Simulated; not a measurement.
DFT, PBE, plane waves, the program's default PAW files: unreconstructed Si(100) slab of 4 layers, 1x1, N adatom, atoms displaced (Si4N), unrelaxed, 5 atoms. Basis and mesh were picked for this test and aren't claimed converged.

```json
{
  "cell": "3.84, 3.84, 15.67 Å; 90, 90, 90°",
  "distance_to_the_nearest_atom": "1.98 to 2.33 Å",
  "task": "single point",
  "k mesh": "6×6×1",
  "hamiltonian.xc": "pbe",
  "kind_of_files": "paw",
  "scf.occupations.method": "fermi_dirac",
  "scf.occupations.width": "0.05 eV",
  "scf.initial_density.chi_scale": "0.1",
  "output.forces": "true",
  "binding of workers (--pin)": "off",
  "k-point pools (--kpoint-pools)": "1",
  "memory maximum (--max-ram)": "8GiB",
  "accuracy": "medium (default)",
  "basis.precision": "auto (default)",
  "basis.xc_grid": "2 (default)",
  "scf.eigensolver.kind": "auto (default)",
  "scf.convergence.dr2_threshold": "1e-07 (default)",
  "scf.lower_state_search": "light (default)",
  "k-points after symmetry": "20",
  "bands_at_the_start": "16",
  "electrons": "21",
  "plane waves at Γ": "4525",
  "cutoff (eV)": "420",
  "FFT grid": "27×27×108",
  "symmetry_operations": "1"
}
```

One run each.

All on 4 threads. Base settings, kept where nothing else is said: scf.mixing.algorithm = auto (default), scf.mixing.preconditioner = auto (default), scf.algorithm = auto (default) (scf.mixing.beta, scf.mixing.ndim, scf.mixing.q_tf not set). The settings tried:…
- scf.mixing.algorithm = broyden, scf.mixing.preconditioner = kerker, scf.mixing.q_tf = 0.5 1/Å
- scf.mixing.preconditioner = kerker
- scf.mixing.algorithm = broyden, scf.mixing.beta = 0.3
- scf.mixing.preconditioner = local_kerker
- scf.mixing.algorithm = anderson, scf.mixing.ndim = 4
- scf.mixing.algorithm = broyden
- scf.mixing.algorithm = msr1
- scf.mixing.preconditioner = kerker_dos
- scf.mixing.algorithm = anderson
- scf.mixing.preconditioner = none
- scf.mixing.algorithm = broyden, scf.mixing.preconditioner = kerker, scf.mixing.q_tf = 1.5 1/Å
- scf.mixing.algorithm = anderson, scf.mixing.ndim = 16
- scf.mixing.algorithm = anderson, scf.mixing.ndim = 1
- scf.mixing.ndim = 4
- the base settings
- scf.mixing.algorithm = broyden, scf.mixing.preconditioner = none
- scf.mixing.algorithm = broyden, scf.mixing.beta = 0.7
- scf.mixing.algorithm = broyden, scf.mixing.preconditioner = kerker
- scf.mixing.ndim = 16
- scf.mixing.algorithm = broyden, scf.mixing.beta = 1
- scf.algorithm = direct_min
- scf.mixing.preconditioner = ldos
- scf.mixing.algorithm = broyden, scf.mixing.beta = 0.1

### Question
Which settings need the fewest SCF iterations (all cycles of the run, searches included), which the most, and do any fail to converge?

### Answer
Fewest SCF iterations (all cycles of the run, searches included), with those close behind: scf.algorithm = direct_min (8); scf.mixing.algorithm = broyden, scf.mixing.beta = 0.7 (11). Most among those that reach the base run's result: scf.mixing.algorithm = anderson, scf.mixing.ndim = 1 (51). All converged.

```tsv
setting	SCF iterations (all cycles of the run, searches included)	applications of H to a band	end
scf.algorithm = direct_min	8	36373	converged
scf.mixing.algorithm = broyden, scf.mixing.beta = 0.7	11	9920	converged
scf.mixing.algorithm = anderson	12	11155	converged
scf.mixing.algorithm = anderson, scf.mixing.ndim = 4	12	11472	converged
scf.mixing.algorithm = broyden	13	11133	converged
scf.mixing.algorithm = broyden, scf.mixing.beta = 1	13	11133	converged
scf.mixing.ndim = 4	13	11156	converged
the base settings	14	12308	converged
scf.mixing.algorithm = msr1	14	12308	converged
scf.mixing.preconditioner = ldos	14	12308	converged
scf.mixing.algorithm = anderson, scf.mixing.ndim = 16	14	11385	converged
scf.mixing.ndim = 16	15	11406	converged
scf.mixing.preconditioner = none	16	22978	converged
scf.mixing.algorithm = broyden, scf.mixing.preconditioner = kerker, scf.mixing.q_tf = 0.5 1/Å	17	17445	converged
scf.mixing.preconditioner = local_kerker	18	15010	converged
scf.mixing.algorithm = broyden, scf.mixing.preconditioner = none	20	24446	converged
scf.mixing.algorithm = broyden, scf.mixing.beta = 0.3	21	14589	converged
scf.mixing.algorithm = broyden, scf.mixing.preconditioner = kerker, scf.mixing.q_tf = 1.5 1/Å	22	14690	converged
scf.mixing.preconditioner = kerker_dos	25	14828	converged
scf.mixing.preconditioner = kerker	26	15379	converged
scf.mixing.algorithm = broyden, scf.mixing.preconditioner = kerker	26	16578	converged
scf.mixing.algorithm = broyden, scf.mixing.beta = 0.1	40	24873	converged
scf.mixing.algorithm = anderson, scf.mixing.ndim = 1	51	617360	converged
```

An iteration's cost differs between solvers, so these counts don't give the time.

Keys are those of the program.
